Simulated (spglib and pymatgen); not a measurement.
Space group P-31c (No. 163); a = 5.0925 Å, b = 5.0925 Å, c = 15.4132 Å, α = 90.00°, β = 90.00°, γ = 120.00°

| atom | site | symmetry | x | y | z |
|---|---|---|---|---|---|
| K | 2a | 3.2 | 0.0000 | 0.0000 | 0.2500 |
| Zn | 4f | 3.. | 0.3333 | 0.6667 | 0.1163 |
| Cd | 2b | -3.. | 0.0000 | 0.0000 | 0.0000 |
| B | 4f | 3.. | 0.6667 | 0.3333 | 0.0951 |
| O | 12i | 1 | 0.3869 | 0.3186 | 0.0955 |
| F | 2c | 3.2 | 0.3333 | 0.6667 | 0.2500 |

Problem. Do the factor-group analysis of the Γ-point phonons.

Solution. Point group -3m, 26 atoms in the primitive cell, 78 modes. Γ = 5A1g + 7A2g + 12Eg + 6A1u + 8A2u + 14Eu. Acoustic: A2u + Eu. IR active: 7A2u + 13Eu. Raman active: 5A1g + 12Eg. Silent: 7A2g + 6A1u. (Labels as in phonopy's character tables, standard setting.)

Problem. Which tensor components does the point group allow?

Solution. 
```
Item                                                                                                  Result
------------------------  ----------------------------------------------------------------------------------
Point group                                                                                              -3m
Centre of inversion                                                                                      yes
Chiral (Sohncke) group                                                                                    no
Spontaneous polarisation                                                                           forbidden
Dielectric tensor                                                      2 independent; non-zero ε11, ε22, ε33
Piezoelectric tensor                                                                                all zero
Elastic tensor            6 independent; non-zero C11, C12, C13, C15, C22, C23, C25, C33, C44, C46, C55, C66
```

(Cartesian frame: a along x, b in the xy plane; Voigt indices.)

Structure: Materials Project mp-1192840, relaxed with DFT. Analysis: spglib and pymatgen, 0.01 Å.
